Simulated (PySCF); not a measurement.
Level of theory: TPSSh-D3(BJ)/def2-TZVP // BP86-D3(BJ)/def2-SVP run with PySCF. Isolated molecules, 0 K electronic values unless said otherwise. 

Reference species: [Sc(Br)2(H)] (neutral, multiplicity 1).

mean distance from the central atom to its bonded neighbours: 2.220 Å
HOMO–LUMO gap: 4.15 eV
LUMO: -3.52 eV
coordination number: 3

Changed species: [Sc(H)3] (3 of 3 Br replaced by H; the reference has 1 of 3 Br replaced by H).

Problem. Give the shifts of the mean distance from the central atom to its bonded neighbours, HOMO–LUMO gap, LUMO and coordination number.

Solution. the mean distance from the central atom to its bonded neighbours decreases by 0.403 Å, to 1.817 Å; the HOMO–LUMO gap decreases by 0.14 eV, to 4.01 eV; the LUMO rises by 0.59 eV, to -2.93 eV; the coordination number stays essentially unchanged.
